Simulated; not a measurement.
Subject: the energy of the reaction as written. Reaction: cell B → cell A. The sign is products less reactants.

Cell A: a sheet of composition WSO, 3 atoms, hexagonal cell of 3.06 Å (8.1 Å²), symmetry P3m1 within 0.02 Å, 2.7 Å thick under 16 Å of vacuum, in-plane vectors relaxed; planes from bottom to top: S | W | O, its two faces unlike (dipole correction applied); a model cell; spin state with PBE: run without spin, k-point mesh 12×12×1.
```
CELL_PARAMETERS angstrom
      3.06159     0.00000     0.00000
     -1.53080     2.65142     0.00000
      0.00000     0.00000    18.64939
ATOMIC_POSITIONS crystal
  W  0.33333 0.66667 0.51528
  O  0.66667 0.33333 0.57442
  S  0.00000 0.00000 0.42745
```

Cell B: a sheet of composition WSO, 3 atoms, hexagonal cell of 3.01 Å (7.8 Å²), symmetry P3m1 within 0.02 Å, 2.8 Å thick under 16 Å of vacuum, in-plane vectors relaxed; planes from bottom to top: S | W | O, its two faces unlike (dipole correction applied); a model cell; spin state with PBE: run without spin, k-point mesh 18×18×1.
```
WOS
1.0
    3.00559     0.00000     0.00000
   -1.50279     2.60292     0.00000
    0.00000     0.00000    18.76025
W O S
1 1 1
Direct
  0.33333   0.66667   0.51379
  0.66667   0.33333   0.57593
  0.66667   0.33333   0.42664
```

Computed with an electronic-structure code (plane waves, PAW), the program's default PAW set, cutoff 420 eV, 500 eV for r2SCAN. The structures are at rest with PBE; other levels are single points on them. Neutral cells; Fermi-Dirac smearing of at most 0.05 eV in the solids, energies taken to zero width. The lattices are those relaxed with PBE, so at other levels the solids can be strained, which adds to the spread. A dispersion term (D3(BJ), or D4 for r2SCAN) was computed beside these levels and is taken off wherever the name lacks it. No zero-point or thermal terms. The runs are scalar-relativistic, without spin-orbit coupling. The d electrons get no Hubbard U. Cell A has symmetry P3m1 within 0.02 Å and got no random move, so less symmetric positions, which may lie lower, weren't tried. Cell B has symmetry P3m1 within 0.02 Å and got no random move, so less symmetric positions, which may lie lower, weren't tried.

Q: What is the computed value (PBE)?

A: 0.90 eV, for cell B → cell A.

Q: What do the other levels give, and how wide is the spread?

A: 
```tsv
Functional	value (eV)	less PBE
r2SCAN	0.99	0.09
```

The levels shown span 0.09 eV, from PBE (0.90) to r2SCAN (0.99).

The program is a quantum-chemistry and plane-wave code.
